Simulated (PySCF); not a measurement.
Gas-phase reaction: 3 GaOH + 3 F2 = 2 GaF3 + Ga(OH)3

Method: PySCF energies plus ideal-gas RRHO corrections (1 bar). † marks an energy on the PBE0/def2-TZVP geometry and frequencies; other levels use their own. MP2 freezes the core. 6-31G* has spherical d functions here. All species are closed-shell singlets. Ga: all electrons, no relativistic terms. GaOH, Ga(OH)3: computed as isolated molecules; such fragments, hydroxides, amides, oligomers or adducts are transient or little studied in the gas. MP2 isn't extrapolated to the basis-set limit.

HF/6-31G* gives ΔH°(298 K) = -2154 kJ.

Q: What do MP2/def2-SVP†, M06-2X/def2-TZVP†, BLYP/def2-TZVP† give?

A: MP2/def2-SVP†: -2237 kJ; M06-2X/def2-TZVP†: -2158 kJ; BLYP/def2-TZVP†: -1841 kJ. For scale, ΔH°(298 K) is -2154 kJ at this level, -2023 kJ at ωB97M-V/def2-TZVP†, and runs from -2239 to -1557 kJ over the 19 levels computed († marks an energy on the PBE0/def2-TZVP geometry).
